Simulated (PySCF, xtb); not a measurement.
FH2SbTe2, SMILES [TeH][Sb]([TeH])[F].

Harmonic wavenumbers (cm⁻¹) from GFN2-xTB (xtb) at its own minimum, in rising order: 52, 102, 108, 126, 163, 204, 216, 370, 534, 578, 1939, 1945.

Task: What does B3LYP-D3(BJ)/def2-SVP in PySCF 2.14.0 give at its own minimum? (An estimate is asked for; the answer gives what the named calculation found.)

Result: 51, 104, 116, 148, 157, 192, 198, 511, 575, 596, 2090, 2092. Paired by order, the mean absolute difference is 47 cm⁻¹ and the zero-point energies are 9.1 and 9.8 kcal/mol.
